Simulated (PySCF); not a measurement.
Gas-phase reaction: 2 SiH4 = Si2H5 + 3 H

Energies from PySCF, thermal terms from the rigid-rotor harmonic-oscillator model, ideal gas at 1 bar. † marks an energy on the PBE0/def2-TZVP geometry and frequencies; other levels use their own. 6-31G* has spherical d functions here. Open shells (unrestricted): Si2H5 (multiplicity 2), H (multiplicity 2); the rest are closed-shell singlets. Si2H5: computed as isolated molecules; such fragments, hydroxides, amides, oligomers or adducts are transient or little studied in the gas.

```json
[
 {"level": "BLYP/def2-TZVP†", "ΔH°(298 K), kJ": "…"},
 {"level": "HF/6-31G*", "ΔH°(298 K), kJ": "644"},
 {"level": "HF/def2-TZVP†", "ΔH°(298 K), kJ": "658"},
 {"level": "PBE/def2-SVP", "ΔH°(298 K), kJ": "767"},
 {"level": "PBE0/def2-TZVP", "ΔH°(298 K), kJ": "…"},
 {"level": "LDA/def2-TZVP†", "ΔH°(298 K), kJ": "…"},
 {"level": "ωB97M-V/def2-TZVP†", "ΔH°(298 K), kJ": "823"}
]
```

Task: Complete the blanks.

Result: 
- BLYP/def2-TZVP†, ΔH°(298 K), kJ: 813
- PBE0/def2-TZVP, ΔH°(298 K), kJ: 775
- LDA/def2-TZVP†, ΔH°(298 K), kJ: 841
